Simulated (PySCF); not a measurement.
All values below come from PySCF with PBE0-D4/def2-TZVP // PBE0-D4/def2-SVP. Gas-phase values, no solvent. One relaxed conformer stands for a flexible species; it need not be the lowest. Excitations are Tamm–Dancoff values on a coarser integration grid. The basis has no diffuse functions, so Rydberg states are missing or too high.

Reference species (SMILES): `c1(ccccn1)O` (H–O–C–N torsion 0°) (neutral, multiplicity 1).

```json
{
  "HOMO": "-6.90 eV",
  "T1 excitation (TDA)": "3.94 eV"
}
```

Changed species: `O=C1CC=CC=N1`.

Q: What does the change do to the HOMO and T1 excitation (TDA)?

A: the HOMO falls by 0.35 eV, to -7.25 eV; the T1 excitation (TDA) falls by 1.20 eV, to 2.74 eV.
